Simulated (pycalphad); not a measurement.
Source of the numbers: pycalphad with the COST 507 light-alloy database (1999); pressure 1 atm. The database dates from 1999; later assessments differ in places, in temperatures and in the compounds included. Diffusion is slow at the low end, where real alloys seldom reach equilibrium.

Q: How does the equilibrium phase assembly of Mg-4.98Cu-0.29Al (at.%) change on cooling from 1050 K to 350 K?

A: 
| T (K) | phases above | phases below |
|---|---|---|
| 878.4 | liquid | hcp + liquid |
| 755.7 | hcp + liquid | CUMG2 + hcp + liquid |
| 754.3 | CUMG2 + hcp + liquid | CUMG2 + hcp + LAVES_C15 |
Changes were sought between steps of 20 K, so a narrower field can be missed.

Database names, with the compositions (at.%) that they take in these runs: CUMG2: Mg 67 Cu 33; LAVES_C15: Cu 45-47 Mg 33 Al 19-22.
